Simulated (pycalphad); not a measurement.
Mg-Al-Mn at 202 °C

CALPHAD calculation (pycalphad, COST 507 light-alloy database (1999)), 1 atm. These are 1990s assessments: newer ones move some temperatures and phases. Phase fractions are per mole of atoms.

**Question.** Which three-phase equilibria does the isothermal section hold for x(Al) up to 0.12 and x(Mn) up to 0.12?

**Answer.** 
| three-phase field | corner 1 (Al, Mn in wt.%) | corner 2 (Al, Mn in wt.%) | corner 3 (Al, Mn in wt.%) |
|---|---|---|---|
| AL8MN5_D810 + β-Mn + hcp | 33.2, 66.8 | 26.2, 73.8 | 0.01, <0.01 |
| AL11MN4 + AL4MN + hcp | 57.5, 42.5 | 66.3, 33.7 | 2.2, <0.01 |
| AL6MN + ALMG_GAMMA + hcp | 74.7, 25.3 | 43.9, none | 3.1, <0.01 |
| AL11MN4 + AL8MN5_D810 + hcp | 57.5, 42.5 | 40.5, 59.5 | 0.14, <0.01 |
| AL4MN + AL6MN + hcp | 66.3, 33.7 | 74.7, 25.3 | 2.8, <0.01 |
| α-Mn + β-Mn + hcp | 5.1, 94.9 | 7.7, 92.3 | <0.01, 0.02 |
Found on a grid of 20 by 20 compositions; narrower fields can be missed.

Database names, with the compositions (at.%) that they take in these runs: ALMG_GAMMA: Mg 59 Al 41; AL6MN: Al 86 Mn 14; AL8MN5_D810: Al 50-58 Mn 42-50; AL11MN4: Al 73 Mn 27; AL4MN: Al 80 Mn 20. An entry "none" or "no" means that the model of the phase leaves that element out.
